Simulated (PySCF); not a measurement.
Gas-phase reaction: SiH₂Cl₂ + Si = 2 SiHCl

Computed with PySCF (xtb for GFN2) and rigid-rotor harmonic-oscillator thermochemistry at 1 bar. † marks an energy on the PBE0/def2-TZVP geometry and frequencies; other levels use their own. Open shells (unrestricted): Si (multiplicity 3, electronic degeneracy 9); the rest are closed-shell singlets. GFN2 has no spin-polarisation term. Spin-orbit splitting is ignored; it lowers the true energy and changes the entropy of Si. SiHCl: computed as isolated molecules; such fragments, hydroxides, amides, oligomers or adducts are transient or little studied in the gas. The harmonic model lacks anharmonicity and excited electronic states, which grow with temperature; levels with a mode under 35 cm⁻¹ are left out.

| level | ΔE electronic, kJ | ΔH°(298 K), kJ | ΔS°(298 K), J/K | ΔG°(1600 K), kJ |
|---|---|---|---|---|
| GFN2-xTB | -104 | -114 | 44 | -173 |
| HF/def2-TZVP† | 82 | 70 | 47 | 3 |
| PBE/def2-SVP | -24 | -36 | 47 | -103 |
| PBE/def2-TZVP† | -24 | -36 | 47 | -103 |
| ωB97X-V/def2-TZVP† | -6 | -18 | 47 | -85 |
ΔH° is lowest at GFN2-xTB and highest at HF/def2-TZVP†. No reference value is set beside these.
